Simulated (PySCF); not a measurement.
Gas-phase reaction: SbH₃ + 3 F ⇌ SbF₃ + 3 H

Computed with PySCF and rigid-rotor harmonic-oscillator thermochemistry at 1 bar. † marks an energy on the PBE0/def2-TZVP geometry and frequencies. CCSD(T) freezes the core. Open shells (unrestricted): F (multiplicity 2), H (multiplicity 2); the rest are closed-shell singlets. Spin-orbit splitting is ignored; it lowers the true energy and changes the entropy of F. Sb: scalar-relativistic def2 core potential, no spin-orbit coupling. CCSD(T) isn't extrapolated to the basis-set limit.

CCSD(T)/def2-SVP† gives ΔH°(298 K) = -412 kJ.

Q: What do LDA/def2-TZVP†, CCSD(T)/def2-TZVPP†, PBE0/def2-SVP† give?

A: LDA/def2-TZVP†: -739 kJ; CCSD(T)/def2-TZVPP†: -493 kJ; PBE0/def2-SVP†: -467 kJ. For scale, ΔH°(298 K) is -412 kJ at this level, -542 kJ at ωB97M-V/def2-TZVP†, and runs from -739 to -279 kJ over the 18 levels computed.
